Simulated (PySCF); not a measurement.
AlF, SMILES [F][Al] (connectivity only; charge and spin as stated), neutral, multiplicity 1.

Coordinates come from a PBE0-D3(BJ)/def2-TZVPD optimisation.

Two levels are set side by side: TDA-PBE/def2-TZVPD (PySCF) and TDA-CAM-B3LYP/def2-TZVPD (PySCF). Vertical, same geometry. The lowest singlet is HOMO→LUMO+1 95 % with PBE and HOMO→LUMO+1 98 % with the other functional; states are paired by order. Differences are taken from unrounded values.

| quantity | TDA-CAM-B3LYP | TDA-PBE | TDA-PBE minus TDA-CAM-B3LYP |
|---|---|---|---|
| lowest singlet excitation (eV) | 5.73 | 5.58 | -0.15 |
| lowest triplet excitation (TDA) (eV) | 3.27 | 3.13 | -0.14 |
| first bright state (f over 0.05) (eV) | 5.73 | 5.58 | -0.15 |
| its oscillator strength | 0.56 | 0.50 | -0.06 |

Rough cost on one machine, each run with all the roots and properties that it gave: TDA-CAM-B3LYP against TDA-PBE about 2 times.
